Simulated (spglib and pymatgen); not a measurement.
Consider the following.

```
CELL_PARAMETERS angstrom
      3.06600    -6.26682     0.00000
      3.06600     6.26682     0.00000
      0.00000     0.00000     8.33380
ATOMIC_POSITIONS crystal
  Cs 0.39310 0.60690 0.54247
  Cs 0.60690 0.39310 0.04247
  Cs 0.07218 0.92782 0.41183
  Cs 0.92782 0.07218 0.91183
  Li 0.20420 0.79580 0.82326
  Li 0.79580 0.20420 0.32326
  V  0.70012 0.29988 0.60452
  V  0.29988 0.70012 0.10452
  O  0.10102 0.42922 0.21039
  O  0.89898 0.57078 0.71039
  O  0.57078 0.89898 0.21039
  O  0.42922 0.10102 0.71039
  O  0.36047 0.63953 0.91561
  O  0.63953 0.36047 0.41561
  O  0.83705 0.16295 0.56052
  O  0.16295 0.83705 0.06052
```

### Question
What is the symmetry of this crystal? Give space group, standard cell and sites.

### Answer
Orthorhombic, point group mm2, Pearson symbol oS32; the primitive cell holds 16 atoms. Sites, in one of the equivalent choices of origin:

Space group Cmc2₁ (No. 36); a = 6.132 Å, b = 12.534 Å, c = 8.334 Å, α = β = γ = 90.00°

```csv
atom,site,symmetry,x,y,z
Cs,4a,m..,0.0000,0.6069,0.4575
Cs,4a,m..,0.0000,0.0722,0.0882
Li,4a,m..,0.0000,0.2042,0.6767
V,4a,m..,0.0000,0.2999,0.3955
O,8b,1,0.2349,0.3359,0.2896
O,4a,m..,0.0000,0.6395,0.0844
O,4a,m..,0.0000,0.1630,0.4395
```

The structure is the DFT-relaxed one (GGA, GGA+U or r2SCAN) of Materials Project entry mp-541190. By spglib and pymatgen, symprec 0.01 Å.
